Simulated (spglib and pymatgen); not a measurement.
Space group P-3m1 (No. 164); a = 4.184 Å, b = 4.184 Å, c = 6.965 Å, α = 90.00°, β = 90.00°, γ = 120.00°

| atom | site | symmetry | x | y | z |
|---|---|---|---|---|---|
| Yb | 1a | -3m. | 0.0000 | 0.0000 | 0.0000 |
| Zn | 2d | 3m. | 0.6667 | 0.3333 | 0.3664 |
| As | 2d | 3m. | 0.3333 | 0.6667 | 0.2549 |

### Question
Decompose the zone-centre vibrations into irreducible representations and say which are IR or Raman active.

### Answer
Point group -3m, 5 atoms in the primitive cell, 15 modes. Γ = 2A1g + 2Eg + 3A2u + 3Eu. Acoustic: A2u + Eu. IR active: 2A2u + 2Eu. Raman active: 2A1g + 2Eg. Silent: none. (Labels as in phonopy's character tables, standard setting.)

Coordinates from mp-10314 of the Materials Project (computed, not measured). Worked out with spglib and pymatgen to 0.01 Å.
